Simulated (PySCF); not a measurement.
Gas-phase reaction: 2 CH2Cl2 + 3 C2H2 (acetylene) = 4 CCl + C4H10 (n-butane)

Method: PySCF energies plus ideal-gas RRHO corrections (1 bar). 'Table' is the NASA 1993 thermochemical table (part measured, part estimated). After a fit of one offset per element over all species, the range-separated, M06-2X, PBE0/def2-QZVP and CCSD(T)/def2-TZVPP enthalpies, where run, lie to one side of the table for CCl (-67 kJ/mol): a fault of the table's entry, another state or a shared error of the levels is possible; this was not checked at source. † marks an energy on the PBE0/def2-TZVP geometry and frequencies; other levels use their own. MP2 freezes the core. 6-31G* has spherical d functions here. Open shells (unrestricted): CCl (multiplicity 2); the rest are closed-shell singlets. Spin-orbit splitting is ignored; it lowers the true energy and changes the entropy of CCl. B3LYP is the form with VWN-RPA correlation. For this reaction the table lies outside the span of B3LYP, M06-2X, MP2, r2SCAN, ωB97M-V, ωB97X-V in their largest bases here; which side is off was not settled. MP2 isn't extrapolated to the basis-set limit. The table's entry may be an old estimate for CCl (not checked at source).

```json
[
 {"level": "table", "ΔH°(298 K), kJ": "1388.8"},
 {"level": "B3LYP/def2-TZVP†", "ΔH°(298 K), kJ": "___"},
 {"level": "BLYP/def2-TZVP†", "ΔH°(298 K), kJ": "1048.3"},
 {"level": "HF/6-31G*", "ΔH°(298 K), kJ": "791.0"},
 {"level": "M06-2X/def2-TZVP†", "ΔH°(298 K), kJ": "___"},
 {"level": "MP2/def2-SVP†", "ΔH°(298 K), kJ": "___"},
 {"level": "MP2/def2-TZVPP†", "ΔH°(298 K), kJ": "1204.3"},
 {"level": "ωB97M-V/def2-TZVP†", "ΔH°(298 K), kJ": "___"},
 {"level": "ωB97X-V/def2-TZVP†", "ΔH°(298 K), kJ": "1043.4"}
]
```

Complete the blanks.


- B3LYP/def2-TZVP†, ΔH°(298 K), kJ: 1052.8
- M06-2X/def2-TZVP†, ΔH°(298 K), kJ: 1117.4
- MP2/def2-SVP†, ΔH°(298 K), kJ: 1171.0
- ωB97M-V/def2-TZVP†, ΔH°(298 K), kJ: 1081.2
